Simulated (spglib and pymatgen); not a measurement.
Total pair distribution g(r) of the ideal crystal, all pairs weighted alike, broadened by a Gaussian of σ = 0.08 Å:

```
r (Å) | g(r)
      2.1 |  0.00
      2.2 |  0.01
      2.3 | ## 0.47
      2.4 | ############### 4.08
      2.5 | ############################## 8.13
      2.6 | ############## 3.81
      2.7 | ## 0.43
      2.8 |  0.01
      2.9 |  0.00
      3.0 |  0.00
      3.1 |  0.00
      3.2 |  0.00
      3.3 |  0.04
      3.4 | ## 0.53
      3.5 | ####### 1.84
      3.6 | ###### 1.53
      3.7 | # 0.29
      3.8 |  0.02
      3.9 |  0.07
      4.0 | ## 0.41
      4.1 | ## 0.52
      4.2 | #### 1.05
      4.3 | ############# 3.65
      4.4 | ############ 3.16
      4.5 | ## 0.62
      4.6 | # 0.26
      4.7 | ###### 1.53
      4.8 | ######## 2.18
      4.9 | #### 1.01
      5.0 | #### 1.06
      5.1 | ## 0.64
      5.2 |  0.08
      5.3 |  0.00
      5.4 |  0.06
      5.5 | ### 0.70
      5.6 | ###### 1.67
      5.7 | ### 0.86
      5.8 | # 0.36
      5.9 | ##### 1.24
      6.0 | ##### 1.37
```

Question: Which structure gives this pair distribution?
A. Ti3Ga, I4/mmm (No. 139), a = b = 3.9040 Å, c = 8.5273 Å, α = β = γ = 90.00°
B. GaAg3, P-6m2 (No. 187), a = b = 2.9379 Å, c = 9.1161 Å, α = β = 90.00°, γ = 120.00°
C. Ni19Ge12, C2 (No. 5), a = 11.6507 Å, b = 6.7117 Å, c = 10.0632 Å, α = γ = 90.00°, β = 90.07°
D. GaNi3, P6₃/mmc (No. 194), a = b = 5.0226 Å, c = 4.0619 Å, α = β = 90.00°, γ = 120.00°

Answer: D, GaNi3, P6₃/mmc (No. 194), a = b = 5.0226 Å, c = 4.0619 Å, α = β = 90.00°, γ = 120.00°

Other candidates: Ni19Ge12, DFT-relaxed, Materials Project mp-30082; GaAg3, DFT-relaxed, Materials Project mp-1224795; Ti3Ga, DFT-relaxed, Materials Project mp-972069.

The structure is the DFT-relaxed one (GGA, GGA+U or r2SCAN) of Materials Project entry mp-1184058. Worked out with spglib and pymatgen to 0.01 Å.
